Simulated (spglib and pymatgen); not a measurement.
# Cs: one structure

A powder of Cs is hexagonal.

Simulated powder pattern, Cu Kα, λ = 1.54184 Å (kinematic, ideal powder, no thermal factors, no anomalous dispersion; the 18 strongest lines at most, above 1 %, up to 2θ = 90°):

| 2θ (°) | I/Imax (%) |
|---|---|
| 18.40 | 22 |
| 19.17 | 27 |
| 20.77 | 100 |
| 26.70 | 18 |
| 32.16 | 22 |
| 34.51 | 27 |
| 37.71 | 29 |
| 38.60 | 20 |
| 42.27 | 5.2 |
| 47.89 | 11 |
| 51.09 | 18 |
| 51.34 | 12 |
| 52.97 | 7.9 |
| 58.86 | 11 |
| 61.04 | 6.8 |
| 71.27 | 6.5 |
| 72.83 | 6.1 |
| 77.86 | 5.1 |

Question: Index the lines and give the lattice centring and cell parameters.

Answer: Centring P, a = b = 5.5663 Å, c = 9.2585 Å, α = β = 90.00°, γ = 120.00°. Lines: 18.40° (1 0 -1 0), 19.17° (0002), 20.77° (1 0 -1 1), 26.70° (1 0 -1 2), 32.16° (1 1 -2 0), 34.51° (1 0 -1 3), 37.71° (1 1 -2 2), 38.60° (2 0 -2 1), 42.27° (2 0 -2 2), 47.89° (2 0 -2 3), 51.09° (2 1 -3 1), 51.34° (1 1 -2 4), 52.97° (1 0 -1 5), 58.86° (2 1 -3 3), 61.04° (3 0 -3 2), 71.27° (3 1 -4 1), 72.83° (2 1 -3 5), 77.86° (3 1 -4 3). The structure behind the pattern has space group P6₃/mmc (No. 194); the lines alone need not fix it.

Coordinates from mp-11832 of the Materials Project (computed, not measured). Analysis: spglib and pymatgen, 0.01 Å.
